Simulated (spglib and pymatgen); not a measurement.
Space group P4/mnc (No. 128); a = 7.3810 Å, b = 7.3810 Å, c = 11.1199 Å, α = 90.00°, β = 90.00°, γ = 90.00°

```tsv
atom	site	symmetry	x	y	z
Tl	4d	2.22	0.0000	0.5000	0.2500
Te	2a	4/m..	0.0000	0.0000	0.0000
Br	8h	m..	0.2012	0.3076	0.0000
Br	4e	4..	0.0000	0.0000	0.2451
```

Task: Expand the sites to the full conventional cell.

Result: 18 atoms, in fractional coordinates:

```json
[
 {"atom": "Tl", "x": "0.0000", "y": "0.5000", "z": "0.2500"},
 {"atom": "Tl", "x": "0.0000", "y": "0.5000", "z": "0.7500"},
 {"atom": "Tl", "x": "0.5000", "y": "0.0000", "z": "0.2500"},
 {"atom": "Tl", "x": "0.5000", "y": "0.0000", "z": "0.7500"},
 {"atom": "Te", "x": "0.0000", "y": "0.0000", "z": "0.0000"},
 {"atom": "Te", "x": "0.5000", "y": "0.5000", "z": "0.5000"},
 {"atom": "Br", "x": "0.1924", "y": "0.2988", "z": "0.5000"},
 {"atom": "Br", "x": "0.2012", "y": "0.3076", "z": "0.0000"},
 {"atom": "Br", "x": "0.2988", "y": "0.8076", "z": "0.5000"},
 {"atom": "Br", "x": "0.3076", "y": "0.7988", "z": "0.0000"},
 {"atom": "Br", "x": "0.6924", "y": "0.2012", "z": "0.0000"},
 {"atom": "Br", "x": "0.7012", "y": "0.1924", "z": "0.5000"},
 {"atom": "Br", "x": "0.7988", "y": "0.6924", "z": "0.0000"},
 {"atom": "Br", "x": "0.8076", "y": "0.7012", "z": "0.5000"},
 {"atom": "Br", "x": "0.0000", "y": "0.0000", "z": "0.2451"},
 {"atom": "Br", "x": "0.0000", "y": "0.0000", "z": "0.7549"},
 {"atom": "Br", "x": "0.5000", "y": "0.5000", "z": "0.2549"},
 {"atom": "Br", "x": "0.5000", "y": "0.5000", "z": "0.7451"}
]
```

Coordinates from mp-31076 of the Materials Project (computed, not measured). Worked out with spglib and pymatgen to 0.01 Å.
